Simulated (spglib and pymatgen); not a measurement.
Simulated powder pattern, Cu Kα, λ = 1.54184 Å (kinematic, ideal powder, no thermal factors, no anomalous dispersion; the 14 strongest lines at most, above 1 %, up to 2θ = 90°):

```tsv
2θ (°)	I/Imax (%)
14.84	20
15.20	60
15.98	17
18.25	12
19.82	25
27.00	13
31.01	100
31.79	48
42.20	10
44.41	18
44.44	15
44.87	33
45.14	33
55.67	15
```

Problem. Pick the candidate that matches the pattern.
A. PtSe2, P-3m1 (No. 164), a = b = 3.7173 Å, c = 5.8201 Å, α = β = 90.00°, γ = 120.00°
B. CuI, P4/nmm, origin choice 1 (No. 129), a = b = 4.0902 Å, c = 6.5515 Å, α = β = γ = 90.00°
C. PtI3, C2/c (No. 15), a = 6.9799 Å, b = 12.2304 Å, c = 13.4294 Å, α = γ = 90.00°, β = 101.46°
D. GePt2, P-62m (No. 189), a = b = 6.7440 Å, c = 3.5410 Å, α = β = 90.00°, γ = 120.00°

Solution. C, PtI3, C2/c (No. 15), a = 6.9799 Å, b = 12.2304 Å, c = 13.4294 Å, α = γ = 90.00°, β = 101.46°

Other candidates: GePt2, DFT-relaxed, Materials Project mp-20061; PtSe2, DFT-relaxed, Materials Project mp-1115; CuI, DFT-relaxed, Materials Project mp-22863.

The structure is the DFT-relaxed one (GGA, GGA+U or r2SCAN) of Materials Project entry mp-28268. Analysis: spglib and pymatgen, 0.01 Å.
